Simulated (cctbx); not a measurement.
**A disordered crystal of nominal Ca3Fe2Ge2**

Cell a = 18.4829 Å, b = 3.9800 Å, c = 4.5020 Å, α = 90.00°, β = 103.91°, γ = 90.00°; space group C2/m (no. 12); nominal formula Ca3Fe2Ge2.

The data are simulated with cctbx, not measured: Mo Kα, λ = 0.71073 Å, to d = 0.7 Å, 70 % of the full sphere, strongest reflection 5000 counts, noise from counting, a 3 % proportional error and a noise floor of 4 counts (s.d.); no absorption.

With every site full:

```text
Rint 0.040, 546 unique reflections to 0.70 A
cycle     R1     wR2    GooF  max shift (A)
   1  0.1425  0.2994   5.647   0.00195
   2  0.0265  0.0580   1.094   0.00000
final R1 0.0265 wR2 0.0580 GooF 1.094  parameters 22  data/parameter 24.8
atom        x        y        z      Ueq    occ   su(xyz)  su(Uiso or U11)
Ge1    0.35499  0.00000  0.34605   0.0055  1.000  0.00012  0.0002
Fe1    0.42589  0.50000  0.42438   0.0077  1.000  0.00017  0.0003
Ca2    0.18286  0.00000  0.17432   0.0055  1.000  0.00022  0.0004
Ca3    0.00000  0.50000  0.00000   0.0058  1.000  0.00000  0.0005
difference map: max 1.07 min -1.15 rms 0.26
Q1    0.1916  0.0000  0.2826    4    1.09  0.48 A from Ca2
Q2    0.2042  0.0000  0.1296    4    1.04  0.48 A from Ca2
Q3    0.2353  0.0000  0.5290    4    0.98  1.66 A from Ca2
Q4    0.2425  0.4027  0.9041    8    0.92  1.55 A from Ca2
Q5    0.1717  0.1186  0.1677    8    0.82  0.51 A from Ca2
Q6    0.0867  0.0000  0.0062    4    0.79  1.76 A from Ca2
```

With the occupancies of the suspect sites free, each still typed as its main element:

```text
Rint 0.040, 546 unique reflections to 0.70 A
cycle     R1     wR2    GooF  max shift (A)
   1  0.0683  0.1503   2.840   0.00012
  15  0.0223  0.0492   0.930   0.00001
final R1 0.0223 wR2 0.0492 GooF 0.929  parameters 24  data/parameter 22.8
atom        x        y        z      Ueq    occ   su(xyz)  su(Uiso or U11)
Ge1    0.35500  0.00000  0.34604   0.0058  1.000  0.00010  0.0002
Fe1    0.42591  0.50000  0.42436   0.0063  0.961  0.00014  0.0003
Ca2    0.18288  0.00000  0.17434   0.0076  1.048  0.00019  0.0004
Ca3    0.00000  0.50000  0.00000   0.0062  1.000  0.00000  0.0005
su of occupancy Fe1: 0.005
su of occupancy Ca2: 0.006
difference map: max 1.11 min -1.04 rms 0.23
Q1    0.0000  0.0000  0.5000    2    1.17  1.33 A from Fe1
Q2    0.2014  0.5000  0.9301    4    0.92  1.42 A from Ge1
Q3    0.1588  0.3871  0.2096    8    0.87  1.62 A from Ca2
Q4    0.2408  0.3969  0.9117    8    0.82  1.60 A from Ca2
Q5    0.2401  0.0000  0.5235    4    0.79  1.67 A from Ca2
Q6    0.0308  0.5000  0.4099    4    0.75  1.80 A from Ca3
```

**Question.** What is the disorder?

X-rays count electrons. Fe1 refines to 0.961(0.005), or 25.0 electrons; the site truly holds 0.85 Fe and 0.15 Ca, 25.1 electrons, which is 0.965 of Fe; Ca2 refines to 1.048(0.006), or 21.0 electrons; the site truly holds 0.85 Ca and 0.15 Fe, 20.9 electrons, which is 1.045 of Ca. A value under 1 can't tell vacancies from a lighter guest, and one over 1 needs a heavier guest; chemistry or a second radiation must settle which. Occupancy correlates with U and the scale, and the two elements' form factors differ in shape, so the match is approximate.

Freeing them takes R1 from 0.0265 to 0.0223 and GooF from 1.09 to 0.93.

The model is made up (kin elements in a known structure type, no relaxation), so it says nothing on whether the phase exists.

Measured cost of the runs behind these results (cctbx, Ca3Fe2Ge2), all on 1 thread of Arm Neoverse V2, shared host:

| run | wall time |
| --- | --- |
| refinement (altered settings) | 0.37 s |
| refinement | 1 s |

[Middle refinement cycles are left out of these outputs.]

[Logs are printed without paths, hosts, clocks, repeated set-up lines and the standing remarks that a program may print on its own settings, such as how far it seeks lower states.]
